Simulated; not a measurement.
# Mg on Au(111): change of the work function, part 4 of 4

How does Mg on the fcc site change the work function of Au(111) as the layer fills?

Plane-wave DFT, PBE, built-in PAW.

So far, work function, upper face (eV): step 2 (the clean slab) 5.16; step 3 (37 atoms, coverage 0.111 ML, cell 3x3) 3.78; step 4 (17 atoms, coverage 0.25 ML, cell 2x2) 3.08.

**5. Adsorbate added, k-mesh 6×6×1, coverage 0.5 ML (continued)**

Relaxation path:

| step | energy less that of the first step (eV) | largest force component (eV/Å) |
| --- | --- | --- |
| 1 | 0.0000 | 0.3740 |
| 2 | -0.0572 | 0.2204 |
| 3 | -0.0721 | 0.0280 |
| 4 | -0.0731 | 0.0061 |

Forces are held to the 4 operations that the run works with; a distortion that breaks them can't arise in this run.

The atoms that moved most (Å):

| atom | dx | dy | dz | length |
| --- | --- | --- | --- | --- |
| Mg18 | 0.000 | -0.051 | -0.103 | 0.115 |
| Mg17 | 0.000 | -0.051 | -0.103 | 0.115 |
| Au8 | 0.000 | 0.032 | 0.070 | 0.077 |
| Au16 | 0.000 | 0.032 | 0.070 | 0.077 |
| Au12 | 0.000 | -0.005 | 0.032 | 0.032 |
| Au4 | 0.000 | -0.005 | 0.032 | 0.032 |
| Au3 | 0.000 | -0.002 | 0.019 | 0.019 |
| Au11 | 0.000 | -0.002 | 0.019 | 0.019 |

Final coordinates:

```xyz
18
Lattice="5.7700 0.0000 0.0000 2.8850 4.9970 0.0000 0.0000 0.0000 27.6085" Properties=species:S:1:pos:R:3
Au    0.0000    0.0000    9.0000
Au    1.4425    0.8328   11.3556
Au    2.8850    1.6635   13.8117
Au    0.0000   -0.0047   16.3241
Au    1.4425    2.4985    9.0000
Au    2.8850    3.3313   11.3556
Au    4.3275    4.1621   13.8040
Au    1.4425    2.5309   16.3621
Au    2.8850    0.0000    9.0000
Au    4.3275    0.8328   11.3556
Au    5.7700    1.6635   13.8117
Au    2.8850   -0.0047   16.3241
Au    4.3275    2.4985    9.0000
Au    5.7700    3.3313   11.3556
Au    7.2125    4.1621   13.8040
Au    4.3275    2.5309   16.3621
Mg    1.4425    0.7813   18.5051
Mg    4.3275    0.7813   18.5051
```

The density of states has structure finer than the step of the table below, so its rows give means over 0.5 eV, whole bins alone (the curve runs from -8 to 1.98 eV). Peaks (eV: height): -5.02: 68.6, -4.66: 54.6, -4.36: 59.2, -4.21: 55.5, -4.09: 65.7, -3.37: 53.9, -2.95: 54.1.

The density of states by energy, zero at the Fermi level; means over each step:

| energy (eV) | density of states (states/eV a cell) |
| --- | --- |
| -7.5 | 2.75 |
| -7.0 | 6.46 |
| -6.5 | 17.5 |
| -6.0 | 29.5 |
| -5.5 | 25.3 |
| -5.0 | 31.4 |
| -4.5 | 39.8 |
| -4.0 | 40.4 |
| -3.5 | 33.4 |
| -3.0 | 39.3 |
| -2.5 | 32.6 |
| -2.0 | 34.6 |
| -1.5 | 9.56 |
| -1.0 | 5.22 |
| -0.5 | 5.90 |
| 0.0 | 7.11 |
| 0.5 | 5.51 |
| 1.0 | 5.51 |
| 1.5 | 7.56 |

The relaxation took 4 steps and lowered the energy by 0.073 eV; the largest force on the free atoms ends at 0.0061 eV/Å.

The covered face has 3.80 eV, -1.36 eV against the clean one; the bare back face has moved by +0.12 eV, a measure of how thin the slab is.

**6. Adsorbate added, k-mesh 12×12×1, coverage 1 ML**

System of this step: Mg/Au(111). The cell holds 5 atoms: 4 Au and 1 Mg. Cell: a = 2.885 Å, b = 2.885 Å, c = 27.609 Å, α = 90.0°, β = 90.0°, γ = 60.0°. Vacuum lies along c.

Another coverage, to see how the dipoles act on each other as their distance changes.

input.yaml

```yaml
crystal:
  lattice:
    - [2.8849956672, 0.0, 0.0]
    - [1.4424978336, 2.4984795376, 0.0]
    - [0.0, 0.0, 27.6085047203]
  atoms:
    - { symbol: Au, position: [0.0, 0.0, 0.3259865064] }
    - { symbol: Au, position: [0.3333333333, 0.3333333333, 0.4113076464] }
    - { symbol: Au, position: [0.6666666667, 0.6666666667, 0.4995777512] }
    - { symbol: Au, position: [0.0, 0.0, 0.5901112587] }
    - { symbol: Mg, position: [0.3333333333, 0.3333333333, 0.6740134936] }
kpoints:
  mp_grid: { grid: [12, 12, 1] }
hamiltonian:
  xc: pbe
scf:
  occupations: { method: fermi_dirac, width: 0.1 }
  convergence: { dr2_threshold: 1.0e-08 }
efield:
  axis: 3
  dipole_correction: true
  ramp_position: 0.97
  ramp_width: 0.06
relax:
  f_tol: 0.02
  max_steps: 60
  constraints: [{ sites: [0, 1] }]
output:
  write_potential: true
  write_density: true
  volumetric_format: npy
```

On the command line:

```sh
$ dft run input.yaml --threads 4 --pin off --max-ram 16384MiB --backend cpu --events-out ev --progress --plain --runs-dir out
```

Numbers of over 12 decimals in the logs are rounded to 6 here.

The program printed:

```text
[...]
Crystal: 5 atoms, lattice volume = 199.005 Å³
Basis set: ecut = 420 eV, 3885 PW (Γ), exchange–correlation on 40×40×384 points (8 copies of the dense FFT grid, shifted against one another)
Bands: 52, of which v1, the nominal top of the filled ones, is band 43 counted from 1 (42 counted from 0)
Symmetry: 6 space group operations
[...]
--- Relaxed structure (3 steps of the walk, 3 accepted, 0 SCFs on fresh bases) ---
  F+E_penalty+E_count = -54520.71971347 eV   max|allowed force component| = 7.880e-3 eV/Å
  atoms:
[...]
- { symbol: Au, position: [0.333333, 0.333333, 0.411308] }
    - { symbol: Au, position: [0.666667, 0.666667, 0.500527] }
[...]
- { symbol: Mg, position: [0.333333, 0.333333, 0.677393] }
[key lines of the parts left out:]
SCF converged after 8 iterations
Free energy (F): -54520.719713 eV
Fermi energy:    5.229094 eV
Dipole field:    D = 0.040272 V/Å  (p = 0.044290 e·Å, saw-weighted, corrected)
Work function:   Φ+ = 3.9984 eV   Φ− = 5.1102 eV
```

The job ended after 16 s (4 threads of Arm Neoverse V1, shared host; peak memory 0.57 GiB).

Step by step:

| step | energy less that of the first step (eV) | largest force component (eV/Å) |
| --- | --- | --- |
| 1 | 0.0000 | 0.0855 |
| 2 | -0.0020 | 0.0586 |
| 3 | -0.0036 | 0.0079 |

The run keeps the 6 symmetry operations that it works with, so distortions that break them were not tested.

The atoms that moved most (Å):

| atom | dx | dy | dz | length |
| --- | --- | --- | --- | --- |
| Mg5 | 0.000 | 0.000 | 0.093 | 0.093 |
| Au4 | 0.000 | 0.000 | 0.061 | 0.061 |
| Au3 | 0.000 | 0.000 | 0.026 | 0.026 |

Final coordinates:

```
Au Mg
1.0
     2.88500    0.00000    0.00000
     1.44250    2.49848    0.00000
     0.00000    0.00000   27.60850
Au Mg
4 1
Direct
  0.00000 0.00000 0.32599
  0.33333 0.33333 0.41131
  0.66667 0.66667 0.50053
  0.00000 0.00000 0.59234
  0.33333 0.33333 0.67739
```

The relaxation took 3 steps and lowered the energy by 0.0036 eV; the largest force on the free atoms ends at 0.0079 eV/Å.

The covered face has 4.00 eV, -1.16 eV against the clean one; the bare back face has moved by +0.02 eV, a measure of how thin the slab is.

**7. Work function against coverage**

This step: plane-wave DFT, PBE, built-in PAW; work function against coverage.

The runs are now put side by side.

Numbers from this step:

```yaml
work_function_of_the_clean_face: 5.161 eV
largest_change_of_the_work_function: -2.078 eV
```

Work function of the covered face against coverage:

| coverage (adsorbates/nm²) | work function of the covered face (eV) |
| --- | --- |
| 0.00 | 5.16 |
| 1.54 | 3.78 |
| 3.47 | 3.08 |
| 6.94 | 3.80 |
| 13.87 | 4.00 |

The dipole per adsorbate comes from the change of the cell's dipole. Coverage, by row:

| coverage (1/nm²) | coverage (ML) | work function (eV) | change (eV) | dipole per adsorbate, positive end outwards (debye) | mean height of the added atoms over the highest substrate atom (Å) |
| --- | --- | --- | --- | --- | --- |
| 1.541 | 0.1111 | 3.78 | -1.381 | 2.496 | 1.967 |
| 3.468 | 0.25 | 3.084 | -2.078 | 1.68 | 1.899 |
| 6.937 | 0.5 | 3.8 | -1.361 | 0.566 | 2.143 |
| 13.87 | 1 | 3.998 | -1.163 | 0.226 | 2.348 |

**8. Results**

```json
{"work function of the clean face": "5.16 eV", "work function at 0.11 ML": "3.78 eV", "work function at 0.25 ML": "3.08 eV", "work function at 0.5 ML": "3.80 eV", "work function at 1 ML": "4.00 eV", "dipole per adsorbate at 0.11 ML, positive end outwards": "2.50 D"}
```

What this shows: Mg lowers the work function of Au(111) at the lowest coverage, by 1.38 eV: the adsorbate layer has its positive end outwards. The dipole per adsorbate falls from 2.50 to 0.23 D as the layer fills. Neighbouring dipoles depolarise each other, and heights and bonding change with coverage too. The work function passes a minimum near 0.25 ML among the coverages run and rises again. The slab has 4 layers, at the tabulated experimental lattice constant, one starting site was run, and quantum-size effects of a slab this thin can reach one or two tenths of an eV.

[Logs are printed without paths, hosts, clocks, repeated set-up lines and the standing remarks that a program may print on its own settings, such as how far it seeks lower states.]

[Hosts, paths, dates, database ids (printed as entryN), source tags and the programs' standing remarks are cut or masked in the printed files.]

[Maps of the electrostatic potential energy from the program leave out the sawtooth potential of an applied field or a dipole correction, so their vacuum need not be flat; planar profiles and work functions include it.]

[The density of states shown here was stored with 400 of the rows of the run's finer table, so its peaks can read low, often by over a quarter, or be missed, and its means over a window can be off by a tenth or more.]
